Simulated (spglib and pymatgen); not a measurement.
Ba₅Ru₂Br₂O₉: hexagonal, a = 5.9366 Å, b = 5.9366 Å, c = 25.9282 Å, α = 90.00°, β = 90.00°, γ = 120.00°.

Problem. Compute d for (3 -1 3) and (1 3 -1) and their interplanar angle.

Solution. d(3 -1 3) = 1.896 Å, d(1 3 -1) = 1.424 Å, angle between normals 66.6°; both lie in the zone [-4 3 5].

Problem. Compute d for (3 -1 0) and (3 0 -1) and their interplanar angle.

Solution. d(3 -1 0) = 1.943 Å, d(3 0 -1) = 1.710 Å, angle between normals 19.5°; both lie in the zone [133].

Problem. Compute d for (-1 0 3) and (301) and their interplanar angle.

Solution. d(-1 0 3) = 4.419 Å, d(301) = 1.710 Å, angle between normals 145.5°; both lie in the zone [010].

Coordinates from mp-558725 of the Materials Project (computed, not measured). Worked out with spglib and pymatgen to 0.01 Å.
